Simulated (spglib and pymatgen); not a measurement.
```
CELL_PARAMETERS angstrom
      6.14141     3.54574     4.68091
     -6.14141     3.54574     4.68091
      0.00000    -7.09148     4.68091
ATOMIC_POSITIONS crystal
  Ba 0.63026 0.25000 0.86975
  Ba 0.36974 0.75000 0.13025
  Ba 0.86974 0.63026 0.25000
  Ba 0.13025 0.36974 0.75000
  Ba 0.25000 0.86975 0.63026
  Ba 0.75000 0.13025 0.36974
  Sm 0.25000 0.25000 0.25000
  Sm 0.75000 0.75000 0.75000
  In 0.50000 0.50000 0.50000
  In 0.00000 0.00000 0.00000
  S  0.54126 0.41119 0.19994
  S  0.45874 0.58881 0.80006
  S  0.19994 0.54126 0.41119
  S  0.80006 0.45874 0.58881
  S  0.41119 0.19994 0.54126
  S  0.58881 0.80006 0.45874
  S  0.30006 0.08881 0.95874
  S  0.69994 0.91119 0.04126
  S  0.08881 0.95874 0.30006
  S  0.91119 0.04126 0.69994
  S  0.95874 0.30006 0.08881
  S  0.04126 0.69994 0.91119
```

Find the space group, the conventional cell and the occupied Wyckoff positions.

Trigonal, point group -3m, Pearson symbol hR22; the primitive cell holds 22 atoms. Sites, in one of the equivalent choices of origin:

Space group R-3c, hexagonal axes (No. 167); a = 12.2828 Å, b = 12.2828 Å, c = 14.0427 Å, α = 90.00°, β = 90.00°, γ = 120.00°

| atom | site | symmetry | x | y | z |
|---|---|---|---|---|---|
| Ba | 18e | .2 | 0.3803 | 0.3803 | 0.2500 |
| Sm | 6a | 32 | 0.0000 | 0.0000 | 0.2500 |
| In | 6b | -3. | 0.0000 | 0.0000 | 0.0000 |
| S | 36f | 1 | 0.1842 | 0.1571 | 0.1159 |

The structure is the DFT-relaxed one (GGA, GGA+U or r2SCAN) of Materials Project entry mp-1191360. Analysis: spglib and pymatgen, 0.01 Å.
